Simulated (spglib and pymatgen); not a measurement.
Space group Amm2 (No. 38); a = 8.388 Å, b = 5.271 Å, c = 8.940 Å, α = β = γ = 90.00°

```csv
atom,site,symmetry,x,y,z
Sc,4c,.m.,0.1965,0.0000,0.3331
Sc,4c,.m.,0.3161,0.0000,0.6669
Al,4c,.m.,0.2606,0.0000,0.9962
Al,4d,m..,0.0000,0.2570,0.0882
Cu,2a,mm2,0.0000,0.0000,0.8318
Cu,4e,m..,0.5000,0.2428,0.4142
Cu,2b,mm2,0.5000,0.5000,0.6708
```

Question: Do the factor-group analysis of the Γ-point phonons.

Answer: Point group mm2, 12 atoms in the primitive cell, 36 modes. Γ = 12A1 + 5A2 + 10B1 + 9B2. Acoustic: A1 + B1 + B2. IR active: 11A1 + 9B1 + 8B2. Raman active: 11A1 + 5A2 + 9B1 + 8B2. Silent: none. (Labels as in phonopy's character tables, standard setting.)

Structure: Materials Project mp-1219356, relaxed with DFT. (spglib and pymatgen; tolerance 0.01 Å.)
